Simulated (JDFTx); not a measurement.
An input for JDFTx (a modified build) (Ni(111), linear PCM (GLSSA13), water, 1 M NaCl; bohr, hartree) and the course of its log:

```
lattice \
  4.6436280312 2.3218140250 0.0000000000 \
  0.0000000000 4.0214998419 0.0000000000 \
  0.0000000000 0.0000000000 41.5739747418
coords-type Lattice
ion Ni 0.0000000000 0.0000000000 -0.1367985540 0
ion Ni 0.3333333333 0.3333333333 -0.0455995180 0
ion Ni 0.6666666667 0.6666666667 0.0455995180 0
ion Ni 0.0000000000 0.0000000000 0.1367985540 0
ion-species pseudo/ni_pbe_v1.4.upf
elec-cutoff 30 150
elec-ex-corr gga-PBE
coulomb-interaction Slab 001
coulomb-truncation-embed 0 0 0
kpoint-folding 12 12 1
elec-smearing Fermi 0.004
elec-n-bands 50
spintype z-spin
elec-initial-magnetization 2.8 no
initial-magnetic-moments Ni 0.7 0.7 0.7 0.7
elec-initial-charge -0.0522
electronic-scf nIterations 100 energyDiffThreshold 1e-08 mixFraction 0.3
fluid LinearPCM
pcm-variant GLSSA13
fluid-solvent H2O
fluid-cation Na+ 1
fluid-anion Cl- 1
fluid-minimize nIterations 400 knormThreshold 1e-11
wavefunction read f0.wfns
elec-initial-eigenvals f0.eigenvals
fluid-initial-state f0.fluidState
dump-name f0_q0.$VAR
dump End State Ecomponents EigStats BandEigs Forces ElecDensity IonicPositions Fillings Kpoints Dtot FluidDebug BoundCharge FluidDensity
```

```
[one cycle in 5 is shown, and the last three; fluid-solver lines are left out]
	FillingsUpdate:  mu: -0.256946817  nElectrons: 71.947800  magneticMoment: [ Abs: 3.12648  Tot: +2.70251 ]
SCF: Cycle:  0   F: -683.962016922288058   dF: +9.411e-01   |Residual|: 4.746e-01   |deigs|: 3.253e-03
	FillingsUpdate:  mu: -0.223346466  nElectrons: 71.947800  magneticMoment: [ Abs: 3.07561  Tot: +2.66149 ]
SCF: Cycle:  5   F: -684.903556208086343   dF: -5.024e-03   |Residual|: 2.071e-02   |deigs|: 5.664e-03
	FillingsUpdate:  mu: -0.197553741  nElectrons: 71.947800  magneticMoment: [ Abs: 3.10450  Tot: +2.66690 ]
SCF: Cycle: 10   F: -684.904755925359950   dF: -6.767e-05   |Residual|: 2.572e-03   |deigs|: 3.883e-03
	FillingsUpdate:  mu: -0.195378400  nElectrons: 71.947800  magneticMoment: [ Abs: 3.10858  Tot: +2.67719 ]
SCF: Cycle: 15   F: -684.904800068028521   dF: -1.373e-07   |Residual|: 6.838e-04   |deigs|: 7.221e-04
	FillingsUpdate:  mu: -0.195143437  nElectrons: 71.947800  magneticMoment: [ Abs: 3.10709  Tot: +2.68374 ]
SCF: Cycle: 20   F: -684.904805244157046   dF: -3.758e-07   |Residual|: 2.042e-04   |deigs|: 5.328e-04
	FillingsUpdate:  mu: -0.195032737  nElectrons: 71.947800  magneticMoment: [ Abs: 3.10787  Tot: +2.68353 ]
SCF: Cycle: 25   F: -684.904805564766662   dF: +1.002e-08   |Residual|: 9.542e-05   |deigs|: 4.936e-04
	FillingsUpdate:  mu: -0.195075000  nElectrons: 71.947800  magneticMoment: [ Abs: 3.10781  Tot: +2.68333 ]
SCF: Cycle: 30   F: -684.904805475981107   dF: +1.176e-07   |Residual|: 1.853e-04   |deigs|: 1.867e-04
	FillingsUpdate:  mu: -0.195103106  nElectrons: 71.947800  magneticMoment: [ Abs: 3.10778  Tot: +2.68329 ]
SCF: Cycle: 35   F: -684.904805601650310   dF: -6.462e-09   |Residual|: 2.852e-05   |deigs|: 8.461e-05
	FillingsUpdate:  mu: -0.195121286  nElectrons: 71.947800  magneticMoment: [ Abs: 3.10779  Tot: +2.68326 ]
SCF: Cycle: 40   F: -684.904805597495169   dF: -7.189e-08   |Residual|: 5.040e-05   |deigs|: 4.432e-05
	FillingsUpdate:  mu: -0.195105133  nElectrons: 71.947800  magneticMoment: [ Abs: 3.10782  Tot: +2.68324 ]
SCF: Cycle: 45   F: -684.904805485123916   dF: +1.089e-07   |Residual|: 1.606e-04   |deigs|: 3.004e-05
	FillingsUpdate:  mu: -0.195084240  nElectrons: 71.947800  magneticMoment: [ Abs: 3.10783  Tot: +2.68323 ]
SCF: Cycle: 50   F: -684.904805600174086   dF: -7.020e-10   |Residual|: 1.665e-05   |deigs|: 1.204e-05
	FillingsUpdate:  mu: -0.195080717  nElectrons: 71.947800  magneticMoment: [ Abs: 3.10784  Tot: +2.68322 ]
SCF: Cycle: 55   F: -684.904805602438387   dF: -1.664e-08   |Residual|: 7.172e-06   |deigs|: 2.627e-05
	FillingsUpdate:  mu: -0.195099015  nElectrons: 71.947800  magneticMoment: [ Abs: 3.10784  Tot: +2.68322 ]
SCF: Cycle: 60   F: -684.904805598045527   dF: -6.016e-08   |Residual|: 3.041e-05   |deigs|: 2.397e-05
	FillingsUpdate:  mu: -0.195120521  nElectrons: 71.947800  magneticMoment: [ Abs: 3.10784  Tot: +2.68322 ]
SCF: Cycle: 65   F: -684.904805586518023   dF: +3.387e-09   |Residual|: 3.944e-05   |deigs|: 3.271e-05
	FillingsUpdate:  mu: -0.195088903  nElectrons: 71.947800  magneticMoment: [ Abs: 3.10784  Tot: +2.68322 ]
SCF: Cycle: 70   F: -684.904805598833832   dF: +6.279e-10   |Residual|: 2.380e-05   |deigs|: 1.325e-05
	FillingsUpdate:  mu: -0.195102841  nElectrons: 71.947800  magneticMoment: [ Abs: 3.10784  Tot: +2.68322 ]
SCF: Cycle: 75   F: -684.904805600572786   dF: -2.313e-08   |Residual|: 1.831e-05   |deigs|: 1.599e-05
	FillingsUpdate:  mu: -0.195113373  nElectrons: 71.947800  magneticMoment: [ Abs: 3.10784  Tot: +2.68322 ]
SCF: Cycle: 80   F: -684.904805581555706   dF: -9.047e-09   |Residual|: 6.149e-05   |deigs|: 2.251e-05
	FillingsUpdate:  mu: -0.195092163  nElectrons: 71.947800  magneticMoment: [ Abs: 3.10784  Tot: +2.68322 ]
SCF: Cycle: 85   F: -684.904805578224909   dF: +2.364e-08   |Residual|: 8.455e-05   |deigs|: 7.705e-06
	FillingsUpdate:  mu: -0.195095051  nElectrons: 71.947800  magneticMoment: [ Abs: 3.10784  Tot: +2.68322 ]
SCF: Cycle: 90   F: -684.904805598630674   dF: -1.425e-08   |Residual|: 4.915e-05   |deigs|: 1.541e-05
	FillingsUpdate:  mu: -0.195100800  nElectrons: 71.947800  magneticMoment: [ Abs: 3.10784  Tot: +2.68322 ]
SCF: Cycle: 95   F: -684.904805578518790   dF: +2.371e-08   |Residual|: 7.615e-05   |deigs|: 1.790e-05
	FillingsUpdate:  mu: -0.195105037  nElectrons: 71.947800  magneticMoment: [ Abs: 3.10784  Tot: +2.68322 ]
SCF: Cycle: 97   F: -684.904805555364533   dF: +4.511e-08   |Residual|: 9.860e-05   |deigs|: 1.764e-05
	FillingsUpdate:  mu: -0.195097927  nElectrons: 71.947800  magneticMoment: [ Abs: 3.10784  Tot: +2.68322 ]
SCF: Cycle: 98   F: -684.904805602227611   dF: -4.686e-08   |Residual|: 1.302e-05   |deigs|: 7.246e-06
	FillingsUpdate:  mu: -0.195089767  nElectrons: 71.947800  magneticMoment: [ Abs: 3.10784  Tot: +2.68322 ]
SCF: Cycle: 99   F: -684.904805568470124   dF: +3.376e-08   |Residual|: 9.341e-05   |deigs|: 8.052e-06
SCF: None of the convergence criteria satisfied after 100 iterations.
IonicMinimize: Iter:   0  F: -684.904805568470124  |grad|_K:  0.000e+00
IonicMinimize: Converged (|grad|_K<1.000000e-04).
```

This run gave no converged result. The loop ran out of cycles short of its threshold. It has stalled and not diverged: the last ten energies span 5e-08 Ha, so the total is near its end, but levels, forces and charges aren't shown converged.
